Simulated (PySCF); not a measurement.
Zr(OH)4 (H4O4Zr), SMILES [OH][Zr]([OH])([OH])[OH], multiplicity 1.

Geometry: PBE0-D3(BJ)/def2-SVP. The spin state was assumed, not searched. The isomer is the one that the SMILES or the coordinates give; other isomers of the formula were not compared. The def2 effective core potentials stand for the cores of Zr; spin–orbit coupling is left out. One conformer was computed; it need not be the lowest.

Calculation: TDDFT-ωB97X/def2-SVPD in PySCF.

Vertical excitations; the highest root listed may be one member of a degenerate set. The molecule is in vacuum. State labels are in the subgroup D2.

Q: Estimate the UV-visible absorptions. (An estimate is asked for; the answer gives what the named calculation found.)

A: 
```
state  symmetry  energy (eV)  λ (nm)      f                                     main pairs
-----  --------  -----------  ------  -----  ---------------------------------------------
S1           B1         7.91     157  0.000                   HOMO−2→LUMO (degenerate set)
S2           B2         7.91     157  0.000                   HOMO−1→LUMO (degenerate set)
S3           B3         7.91     157  0.000                     HOMO→LUMO (degenerate set)
T1           B1         7.74     160      0  HOMO−2→LUMO+7, HOMO−2→LUMO+8 (degenerate set)
T2           B2         7.74     160      0  HOMO−1→LUMO+7, HOMO−1→LUMO+8 (degenerate set)
T3           B3         7.74     160      0                   HOMO→LUMO+8 (degenerate set)
T4           B3         7.74     160      0                     HOMO→LUMO (degenerate set)
```
Triplets are in the Tamm–Dancoff approximation, which puts them higher than full response would, so one can lie above its singlet here.
